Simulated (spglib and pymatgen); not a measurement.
A powder of YTiSi is tetragonal.

Simulated powder pattern, Cu Kα, λ = 1.54184 Å (kinematic, ideal powder, no thermal factors, no anomalous dispersion; the 18 strongest lines at most, above 1 %, up to 2θ = 90°):

```csv
2θ (°),I/Imax (%)
25.01,43
31.49,32
32.23,98
33.63,100
35.02,37
39.44,72
41.81,17
45.13,62
52.28,12
56.54,38
57.93,18
58.37,32
64.94,20
65.73,19
75.90,17
76.70,14
79.44,17
82.59,21
```

**Question.** What lattice and cell parameters give these lines?

**Answer.** Centring P, a = 4.0180 Å, b = 4.0180 Å, c = 7.6872 Å, α = 90.00°, β = 90.00°, γ = 90.00°. Lines: 25.01° (101), 31.49° (110), 32.23° (102), 33.63° (111), 35.02° (003), 39.44° (112), 41.81° (103), 45.13° (200), 52.28° (211), 56.54° (212), 57.93° (114), 58.37° (203), 64.94° (105), 65.73° (220), 75.90° (311), 76.70° (223), 79.44° (312), 82.59° (215). The structure behind the pattern has space group P4/nmm, origin choice 1 (No. 129); the lines alone need not fix it.

Coordinates from mp-22179 of the Materials Project (computed, not measured). By spglib and pymatgen, symprec 0.01 Å.
